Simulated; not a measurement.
# Transmission past a defect: zigzag graphene nanoribbon (N = 3, H edges), Pt in place of one C

Wanted: the relaxed defect and the transmission past it, beside the channels of the perfect wire.

Main program and level: unnamed code; DFT PBE, plane waves, PAW; relaxation of a wire's period, in the first sound run; inputs show where later runs differ.

### Step 1. Set-up

The cell holds 8 atoms: 2 H and 6 C. Its edges and angles: a = 14.110 Å, b = 7.000 Å, c = 2.460 Å, α = 90.0°, β = 90.0°, γ = 90.0°. Vacuum lies along a and b. The structure's axis is c.

### Step 2. Relaxing the period

Band widths follow the bond lengths, so the wire is relaxed first. The atoms and the third cell vector are free; the box across stays fixed as vacuum. Moments are seeded so that a magnetic state can form if it lies lower. A Fermi-Dirac smearing is set since the result may be a metal. The pressure printed is a third of the stress's trace over the whole box, vacuum included; only the stress along the axis is relaxed.

The input, input.yaml:

```yaml
crystal:
  lattice:
    - [14.11, 0.0, 0.0]
    - [0.0, 7.0, 0.0]
    - [0.0, 0.0, 2.4595121467]
  atoms:
    - { symbol: H, position: [0.248051028, 0.5, 0.0] }
    - { symbol: C, position: [0.32388377, 0.5, 0.0], spin: 0.5 }
    - { symbol: C, position: [0.525159461, 0.5, 0.0] }
    - { symbol: C, position: [0.625797307, 0.5, 0.0] }
    - { symbol: C, position: [0.374202693, 0.5, 0.5] }
    - { symbol: C, position: [0.474840539, 0.5, 0.5] }
    - { symbol: C, position: [0.67611623, 0.5, 0.5], spin: -0.5 }
    - { symbol: H, position: [0.751948972, 0.5, 0.5] }
magnetization:
  spin_polarized: true
kpoints:
  mp_grid: { grid: [1, 1, 33] }
scf:
  occupations: { method: fermi_dirac, width: 0.05 }
hamiltonian:
  xc: pbe
relax:
  cell: { fix: [a, b, alpha, beta, gamma] }
  max_steps: 60
```

On the command line:

```bash
$ dft run input.yaml --threads 4 --pin off --max-ram 16384MiB --backend cpu --events-out ev --progress --plain --runs-dir out
```

Numbers of over 12 decimals in the logs are rounded to 6 here.

Output:

```text
Engine: dft, aarch64-unknown-linux-gnu
Pseudopotentials: kind: paw
Pseudopotential: H, paw, valence charge 1, recommended cutoff 420 eV (normal), H.paw
Pseudopotential: C, paw, valence charge 4, recommended cutoff 420 eV (normal), C.paw
Functional definition: PBE
  parameter kappa = 0.804
  parameter beta = 0.066725
  exchange = pbe_x(kappa = kappa, mu = beta*pi^2/3)
  correlation = pbe_c(beta = beta)
Crystal: 8 atoms, lattice volume = 242.926 Å³
Basis set: ecut = 420 eV, 4701 PW (Γ), exchange–correlation on 192×96×36 points (8 copies of the dense FFT grid, shifted against one another)
Bands: 22, of which v1, the nominal top of the filled ones, is band 13 counted from 1 (12 counted from 0)
Symmetry: 4 space group operations
Space group: Pmm2 (ITA 25), of the structure as read, at distance tolerance 6.2e-5 Å
Magnetic group: BNS 51.293 (UNI 391), of the structure as read, at distance tolerance 6.2e-5 Å
k-points: 17 of 33
Non-local potential: H, projectors of the file, l = 0: 2, l = 1: 1
Non-local potential: C, projectors of the file, l = 0: 2, l = 1: 2, l = 2: 1
PAW form: soft (Blöchl's): semilocal exchange-correlation on the pseudo side does not see the compensation charge
PAW one-centre angular grid: H, 110 points (default); XC on 64 Gauss nodes
PAW one-centre angular grid: C, 110 points (default); XC on 64 Gauss nodes
Initial density: superposition of atomic densities (neutral atoms: chi_scale 0, normalization atom)
Starting moments: Σ|m| = 1 μB on 2 of 8 sites
Starting magnetic order: antiferromagnet; an inversion exchanges its spin sublattices: spin-degenerate at every k-point
Initial wavefunctions: pseudopotential atomic-orbital guess
Functional: x = pbe(κ = 0.804, μ = 0.219515), c = pbe(β = 0.066725)
SCF iter   1: F=—  HF=-1541.562464 eV  |F-HF|=—  |Δ(HF+E_count)|=         —  Δρ=3.49e-2 (↑3.49e-2 ↓3.49e-2)  dr2=1.18e1  dr2_m=6.86e-2  M=-0.000 μB ∫|m|=0.592 μB  β_m=0.30  ethr=3.10e-3  ⟨swp⟩=6.5  Hψ=4262  notcnv=0  defer=19
preconditioner: auto → Resta (q_TF=auto, 1.880 Å⁻¹)  ε∞=1.5  [insulator: Δε(μ)=0.502 eV  Ē_g=16.142 eV  σ=0.050 eV  W_gap=0.99  n_scr=28 (ndim 8)  ℏωp=12.0 eV  f_vac=0.599  D(μ)=0.06/eV (n_scr^D=0)  ε∞_Penn≈1.5  vacuum switching on, ρ_ref=1.9e-2 e/Å³]
spin=Collinear: Resta preconditioning applied to the charge; magnetization (m = ρ↑ − ρ↓) channel mixes plain (no charge-response kernel on spin).
SCF iter   2: F=—  HF=-1538.527234 eV  |F-HF|=—  |Δ(HF+E_count)|=    3.04e0  Δρ=2.21e-2 (↑2.21e-2 ↓2.21e-2)  dr2=4.26e0  dr2_m=3.66e-2  M=-0.000 μB ∫|m|=0.596 μB  β_m=0.30  ethr=3.10e-3  ⟨swp⟩=3.0  Hψ=1768  notcnv=0  defer=110
SCF iter   3: F=—  HF=-1536.975069 eV  |F-HF|=—  |Δ(HF+E_count)|=    1.55e0  Δρ=6.26e-3 (↑6.26e-3 ↓6.26e-3)  dr2=1.63e-1  dr2_m=2.04e-2  M=0.000 μB ∫|m|=0.591 μB  β_m=0.30  ethr=3.10e-3  ⟨swp⟩=3.8  Hψ=2062  notcnv=0  defer=136
SCF iter   4: F=—  HF=-1536.946727 eV  |F-HF|=—  |Δ(HF+E_count)|=   2.83e-2  Δρ=2.69e-3 (↑2.69e-3 ↓2.69e-3)  dr2=1.74e-2  dr2_m=1.08e-2  M=-0.000 μB ∫|m|=0.601 μB  β_m=0.30  ethr=6.26e-4  ⟨swp⟩=2.6  Hψ=1331  notcnv=0  defer=138
SCF iter   5: F=—  HF=-1536.950020 eV  |F-HF|=—  |Δ(HF+E_count)|=   3.29e-3  Δρ=1.78e-3 (↑1.78e-3 ↓1.78e-3)  dr2=2.21e-3  dr2_m=5.97e-3  M=0.000 μB ∫|m|=0.609 μB  β_m=0.30  ethr=6.69e-5  ⟨swp⟩=2.8  Hψ=1280  notcnv=0  defer=138
SCF iter   6: F=—  HF=-1536.953240 eV  |F-HF|=—  |Δ(HF+E_count)|=   3.22e-3  Δρ=1.26e-3 (↑1.26e-3 ↓1.26e-3)  dr2=5.29e-4  dr2_m=3.34e-3  M=-0.000 μB ∫|m|=0.617 μB  β_m=0.30  ethr=8.50e-6  ⟨swp⟩=2.6  Hψ=1118  notcnv=0  defer=138
Mixer restart at iter 6: flushing history
spin-set hold released at iteration 6 (site moments contracting): the magnetisation degrees of freedom join the quasi-Newton model from the next iteration; the mixer history was flushed
SCF iter   7: F=—  HF=-1536.954994 eV  |F-HF|=—  |Δ(HF+E_count)|=   1.75e-3  Δρ=9.48e-4 (↑9.48e-4 ↓9.48e-4)  dr2=2.35e-4  dr2_m=1.89e-3  M=0.000 μB ∫|m|=0.625 μB  β_m=0.65  ethr=2.03e-6  ⟨swp⟩=2.5  Hψ=1045  notcnv=0  defer=138
SCF iter   8: F=—  HF=-1536.957662 eV  |F-HF|=—  |Δ(HF+E_count)|=   2.67e-3  Δρ=2.30e-4 (↑2.30e-4 ↓1.66e-4)  dr2=9.55e-5  dr2_m=8.19e-5  M=-0.000 μB ∫|m|=0.657 μB  β_m=0.74  ethr=9.03e-7  ⟨swp⟩=3.3  Hψ=1420  notcnv=0  defer=138
SCF iter   9: F=—  HF=-1536.957849 eV  |F-HF|=—  |Δ(HF+E_count)|=   1.87e-4  Δρ=2.02e-4 (↑8.62e-5 ↓2.02e-4)  dr2=2.74e-4  dr2_m=3.60e-5  M=0.000 μB ∫|m|=0.666 μB  β_m=0.74  ethr=3.67e-7  ⟨swp⟩=2.4  Hψ=1215  notcnv=0  defer=138
SCF iter  10: F=—  HF=-1536.957874 eV  |F-HF|=—  |Δ(HF+E_count)|=   2.52e-5  Δρ=1.09e-4 (↑1.09e-4 ↓5.47e-5)  dr2=6.11e-5  dr2_m=1.17e-5  M=-0.000 μB ∫|m|=0.674 μB  β_m=0.69  ethr=3.67e-7  ⟨swp⟩=2.3  Hψ=1105  notcnv=0  defer=138
SCF iter  11: F=—  HF=-1536.957887 eV  |F-HF|=—  |Δ(HF+E_count)|=   1.29e-5  Δρ=4.46e-5 (↑3.66e-5 ↓4.46e-5)  dr2=1.53e-5  dr2_m=2.51e-6  M=0.000 μB ∫|m|=0.680 μB  β_m=0.61  ethr=2.35e-7  ⟨swp⟩=2.2  Hψ=1024  notcnv=0  defer=138
SCF iter  12: F=—  HF=-1536.957887 eV  |F-HF|=—  |Δ(HF+E_count)|=   2.49e-7  Δρ=1.63e-5 (↑1.63e-5 ↓1.58e-5)  dr2=8.91e-8  dr2_m=5.57e-7  M=-0.000 μB ∫|m|=0.683 μB  β_m=0.75  ethr=5.88e-8  ⟨swp⟩=2.6  Hψ=1055  notcnv=0  defer=138
SCF iter  13: F=—  HF=-1536.957888 eV  |F-HF|=—  |Δ(HF+E_count)|=   7.60e-7  Δρ=4.86e-6 (↑3.68e-6 ↓4.86e-6)  dr2=1.10e-8  dr2_m=3.87e-8  M=-0.000 μB ∫|m|=0.685 μB  β_m=0.85  ethr=3.43e-10  ⟨swp⟩=5.0  Hψ=2474  notcnv=0
SCF iter  14: F=—  HF=-1536.957888 eV  |F-HF|=—  |Δ(HF+E_count)|=   5.38e-8  Δρ=1.76e-6 (↑1.76e-6 ↓8.87e-7)  dr2=1.97e-8  dr2_m=1.04e-9  M=0.000 μB ∫|m|=0.685 μB  β_m=0.68  ethr=4.24e-11  ⟨swp⟩=4.1  Hψ=2067  notcnv=0
SCF iter  15: F=—  HF=-1536.957888 eV  |F-HF|=—  |Δ(HF+E_count)|=   4.31e-9  Δρ=4.50e-7 (↑3.37e-7 ↓4.50e-7)  dr2=2.47e-10  dr2_m=3.00e-10  M=0.000 μB ∫|m|=0.685 μB  β_m=0.76  ethr=4.24e-11  ⟨swp⟩=3.8  Hψ=1933  notcnv=0
SCF iter  16: F=-1536.957888 eV  HF=-1536.957888 eV  |F-HF|=2.21e-11  |Δ(HF+E_count)|=  4.65e-10  Δρ=1.81e-7 (↑1.81e-7 ↓1.17e-7)  dr2=3.55e-11  dr2_m=4.34e-11  M=-0.000 μB ∫|m|=0.685 μB  ethr=1.00e-12  ⟨swp⟩=2.9  Hψ=1480  notcnv=0
SCF 1 converged in 16 iterations: F = -1536.957888 eV  dr2 = 3.55e-11
  greatest PAW one-centre occupation: 0.677 electrons in one spin orbital (limit 2), on the C atom at site 1 (counted from 0), in its partial waves of l = 0
relax step   1: F+E_penalty+E_count = -1536.95788801 eV  Δ(F+E_penalty+E_count) = +0.000e0 eV  max|allowed force component| = 1.745e0 eV/Å  Δτ_max = 0.0000 Å  P = +0.425 GPa  Ω = 242.926 Å³  fix = [a, b, alpha, beta, gamma]  reactions: a +1.585, b +0.088 GPa  (16 SCF iters, dr2 threshold 1.00e-7 eV, accepted)
[...]
greatest PAW one-centre occupation: 0.678 electrons in one spin orbital (limit 2), on the C atom at site 6 (counted from 0), in its partial waves of l = 0
relax step   3: F+E_penalty+E_count = -1537.02290758 eV  Δ(F+E_penalty+E_count) = -1.424e-2 eV  max|allowed force component| = 3.860e-2 eV/Å  Δτ_max = 0.0124 Å  P = +0.115 GPa  Ω = 243.037 Å³  energy of the carried Pulay correction = -9.525e-5 eV  fix = [a, b, alpha, beta, gamma]  reactions: a +0.081, b +0.086 GPa  (9 SCF iters, dr2 threshold 8.00e-7 eV, accepted)
[...]
relax step   4: F+E_penalty+E_count = -1537.02283763 eV  Δ(F+E_penalty+E_count) = +6.995e-5 eV  max|allowed force component| = 3.766e-3 eV/Å  Δτ_max = 0.0011 Å  P = +0.001 GPa  Ω = 243.286 Å³  energy of the carried Pulay correction = -3.076e-4 eV  fix = [a, b, alpha, beta, gamma]  reactions: a -0.015, b +0.085 GPa  (8 SCF iters, dr2 threshold 9.31e-8 eV, accepted)
[...]
relax step   5: F+E_penalty+E_count = -1537.02290668 eV  Δ(F+E_penalty+E_count) = -6.905e-5 eV  max|allowed force component| = 3.751e-4 eV/Å  Δτ_max = 0.0002 Å  P = +0.030 GPa  Ω = 243.221 Å³  energy of the carried Pulay correction = -2.526e-4 eV  fix = [a, b, alpha, beta, gamma]  reactions: a +0.006, b +0.085 GPa  (7 SCF iters, dr2 threshold 1.11e-8 eV, accepted)
Initial wavefunctions: pseudopotential atomic-orbital guess (no wavefunctions were taken with the density)
iter 1 solved again at ethr=2.48e-7 eV; its pass at ethr=3.10e-3 eV (dr2=6.44e-5 eV) is discarded
SCF iter   1: F=—  HF=-1537.022879 eV  |F-HF|=—  |Δ(HF+E_count)|=         —  Δρ=1.00e-5 (↑1.00e-5 ↓1.00e-5)  dr2=2.78e-8  dr2_m=1.01e-10  M=0.000 μB ∫|m|=0.644 μB  β_m=0.30  ethr=2.48e-7  ⟨swp⟩=3.5  Hψ=6581  notcnv=0
eigensolver tolerance schedule: the retry pair's looser diagonalisation over-reported the residual by 2317.41 of it (diagonalisation noise at 0.23 of the residual, at the tolerance the schedule requests for it); recorded, not acted on — ethr = c·dr2/N_el stays at c = 1.0e-1
preconditioner: auto → Resta (q_TF=auto, 1.880 Å⁻¹)  ε∞=1.8  [insulator: Δε(μ)=0.550 eV  Ē_g=14.009 eV  σ=0.050 eV  W_gap=0.99  n_scr=28 (ndim 8)  ℏωp=12.1 eV  f_vac=0.661  D(μ)=0.04/eV (n_scr^D=0)  ε∞_Penn≈1.8  vacuum switching on, ρ_ref=1.4e-2 e/Å³]
spin=Collinear: Resta preconditioning applied to the charge; magnetization (m = ρ↑ − ρ↓) channel mixes plain (no charge-response kernel on spin).
SCF iter   2: F=—  HF=-1537.023004 eV  |F-HF|=—  |Δ(HF+E_count)|=   1.26e-4  Δρ=7.00e-6 (↑7.00e-6 ↓7.00e-6)  dr2=1.20e-8  dr2_m=9.01e-11  M=0.000 μB ∫|m|=0.644 μB  β_m=0.58  ethr=1.07e-10  ⟨swp⟩=2.9  Hψ=1350  notcnv=0
SCF iter   3: F=—  HF=-1537.023112 eV  |F-HF|=—  |Δ(HF+E_count)|=   1.07e-4  Δρ=8.51e-7 (↑8.51e-7 ↓8.47e-7)  dr2=8.94e-10  dr2_m=2.57e-11  M=-0.000 μB ∫|m|=0.644 μB  β_m=0.73  ethr=4.62e-11  ⟨swp⟩=2.8  Hψ=1549  notcnv=0
SCF iter   4: F=—  HF=-1537.023116 eV  |F-HF|=—  |Δ(HF+E_count)|=   4.92e-6  Δρ=2.12e-7 (↑1.75e-7 ↓2.12e-7)  dr2=4.26e-10  dr2_m=9.65e-12  M=-0.000 μB ∫|m|=0.644 μB  β_m=0.70  ethr=3.44e-12  ⟨swp⟩=2.9  Hψ=1411  notcnv=0
SCF iter   5: F=—  HF=-1537.023117 eV  |F-HF|=—  |Δ(HF+E_count)|=   1.06e-7  Δρ=1.48e-7 (↑1.48e-7 ↓8.56e-8)  dr2=3.63e-10  dr2_m=5.46e-12  M=0.000 μB ∫|m|=0.644 μB  β_m=0.56  ethr=1.64e-12  ⟨swp⟩=2.9  Hψ=1244  notcnv=0
iter 6 met the thresholds in force, and the SCF goes on: an eigenvalue changes by 0.07 meV, over its tolerance of 0.05 meV (output.eigenvalues, Limitations)
SCF iter   6: F=-1537.023117 eV  HF=-1537.023117 eV  |F-HF|=2.96e-9  |Δ(HF+E_count)|=   1.28e-8  Δρ=5.94e-8 (↑5.94e-8 ↓5.68e-8)  dr2=3.53e-11  dr2_m=3.29e-12  M=-0.000 μB ∫|m|=0.644 μB  β_m=0.52  ethr=1.00e-12  ⟨swp⟩=2.9  Hψ=2593  notcnv=0
SCF iter   7: F=-1537.023117 eV  HF=-1537.023117 eV  |F-HF|=8.16e-11  |Δ(HF+E_count)|=   2.92e-9  Δρ=3.56e-8 (↑3.56e-8 ↓2.93e-8)  dr2=1.87e-12  dr2_m=2.16e-12  M=-0.000 μB ∫|m|=0.644 μB  ethr=1.00e-12  ⟨swp⟩=2.8  Hψ=2461  notcnv=0
SCF 6 converged in 7 iterations: F = -1537.023117 eV  dr2 = 1.87e-12
relax step   6: F+E_penalty+E_count = -1537.02311660 eV  Δ(F+E_penalty+E_count) = -2.099e-4 eV  max|allowed force component| = 3.445e-4 eV/Å  Δτ_max = 0.0000 Å  P = +0.030 GPa  Ω = 243.221 Å³  fix = [a, b, alpha, beta, gamma]  reactions: a +0.001, b +0.096 GPa  stress off target by 7.27e-3 GPa on what of the cell is left free  SCF on the basis re-selected at this cell (its energy is not comparable with the rows above)  (7 SCF iters)
basis re-selected at this cell: Δ(F+E_penalty+E_count) = -2.099e-4 eV, ΔP = -0.000 GPa vs the last step (what re-selecting the basis moved, of the pressure what is left beyond the Pulay correction that the steps carried, after the strain that the cell walked since its last selection, with what the two solves' SCF thresholds leave and, on support functions, any second-order correction that the steps lacked; it is no m [...]
SCF converged after 7 iterations
an eigenvalue changed by more than its tolerance at an iteration that met the thresholds in force, so the SCF went on 1 time: the last check found none over its tolerance
Magnetization: -0.0000 μB (13.0000 up, 13.0000 down)
Absolute magnetization: 0.6440 μB (∫|ρ↑−ρ↓|, with the PAW one-centre terms)
Spin contamination: 0.1875 ħ² per cell (⟨S²⟩ above its minimum at these occupations)
Per-site moments (μB) at R_I (Å): [(-0.00184644, 0.450544), (0.048096, 0.450544), (-0.026574, 0.584731), (0.022845, 0.580250), (-0.022845, 0.580250), (0.026574, 0.584731), (-0.048096, 0.450545), (0.00184644, 0.450545)]
Free energy (F): -1537.023117 eV
Harris-Foulkes:  -1537.023117 eV  (|F-HF|=8.16e-11)
Internal energy: -1537.022476 eV  (E = F + TS)
E sigma→0 (E₀):  -1537.022796 eV
Entropy (-TS):   -0.000641 eV (-0.080 meV/atom)
Fermi energy:    -1.423471 eV
--- Per-component energies (eV) ---
  E_band       = -263.040529
  E_kinetic    = 570.679574
  E_local      = -4778.166859  (includes V_loc(G=0)·N_el)
  E_nonlocal   = 167.372145
  E_hartree    = 2098.754100
  E_xc         = -305.014449
  E_vxc        = -378.315615  (∫ρ·V_xc dr)
  E_paw        = -597.110983  (= ΣΔE_a)
  E_vpaw       = -42.115325  (= ΣTr[D̂ρ^β])
  E_aug_tail   = -0.002695  (compensation charges beyond the density's cutoff)
  E_ewald      = 1306.466690
  E_smearing   = -0.000641  (= −TS)
  E_closure    = 0.000000  (closes the sum)
  Σ components = -1537.023117   (vs F -1537.023117, Δ=0.00e0)
--- Forces (eV/Å), atoms counted from 1 ---
  atom   1  H     -0.00034451    -0.00000000     0.00000000
  atom   2  C     -0.00001811     0.00000000     0.00000000
  atom   3  C      0.00030960     0.00000000    -0.00000000
  atom   4  C      0.00024237    -0.00000000    -0.00000000
  atom   5  C     -0.00023325     0.00000000     0.00000000
  atom   6  C     -0.00029527    -0.00000000     0.00000000
  atom   7  C      0.00002117     0.00000000    -0.00000000
  atom   8  H      0.00031834    -0.00000000    -0.00000000
  max |Σ_I F_I| component: 3.37e-7 eV/Å
--- Stress (GPa, compression-positive) ---
        0.000753      -0.000000       0.000000
       -0.000000       0.096299      -0.000000
        0.000000      -0.000000      -0.007273
  P = ⅓ Tr σ = 0.0299 GPa (0.299 kbar)
--- Relaxed structure (5 steps of the walk, 5 accepted, 1 SCFs on fresh bases) ---
  F+E_penalty+E_count = -1537.02311660 eV   max|allowed force component| = 3.445e-4 eV/Å   (the final SCF, on the basis selected at the relaxed cell)
  cell:  # Å, volume = 243.2213 Å³
    - [14.11, 0.0, 0.0]
    - [0.0, 7.0, 0.0]
    - [0.0, 0.0, 2.462502]
  atoms:
    - { symbol: H, position: [0.246839, 0.500000, 0.0] }
    - { symbol: C, position: [0.324247, 0.500000, 0.0] }
    - { symbol: C, position: [0.524891, 0.500000, 0.0] }
    - { symbol: C, position: [0.627543, 0.500000, 0.0] }
    - { symbol: C, position: [0.372457, 0.500000, 0.5] }
    - { symbol: C, position: [0.475109, 0.500000, 0.5] }
    - { symbol: C, position: [0.675753, 0.500000, 0.5] }
    - { symbol: H, position: [0.753161, 0.500000, 0.5] }
```

Run time: 39 s. Hardware: 4 threads of Arm Neoverse V1, shared host; peak memory 0.57 GiB; 2.4 min of CPU time.

The steps of the relaxation:

```
step  energy less that of the first step (eV)  largest force component (eV/Å)  pressure (GPa)  volume (Å³)
   1                                   0.0000                          1.7448            0.42       242.93
   2                                  -0.0508                          0.8487            0.12       243.25
   3                                  -0.0650                          0.0386            0.11       243.04
   4                                  -0.0650                          0.0038            0.00       243.29
   5                                  -0.0650                          0.0004            0.03       243.22
  6*                                  -0.0652                          0.0003            0.03       243.22
```

Relaxation steps marked * repeat the geometry before them on a plane-wave basis chosen anew for their cell, so energy and pressure can jump there.

The run keeps the 4 symmetry operations that it works with, so distortions that break them were not tested.

```
cell as run  before  after  change
      c (Å)   2.460  2.463  +0.1 %
```

The atoms that moved most (Å, along periodic axes as changes of fractional coordinates times the final cell, across vacuum about the mean position):

```csv
atom,dx,dy,dz,length
C5,-0.025,0.000,0.000,0.025
C4,0.025,0.000,0.000,0.025
H8,0.017,0.000,0.000,0.017
H1,-0.017,0.000,0.000,0.017
C2,0.005,0.000,0.000,0.005
C7,-0.005,0.000,0.000,0.005
```

Numbers from this step:

* energy at zero smearing: -1537.0228 eV
* absolute moment: 0.6440 μB
* cell length along the wire: 2.463 Å

The cell's length comes to 2.463 Å with an absolute moment of 0.64 μB a cell.

(Part 1 of 5 ends here.)

[Logs are printed without paths, hosts, clocks, repeated set-up lines and the standing remarks that a program may print on its own settings, such as how far it seeks lower states.]

[Hosts, paths, dates, database ids (printed as entryN), source tags and the programs' standing remarks are cut or masked in the printed files.]
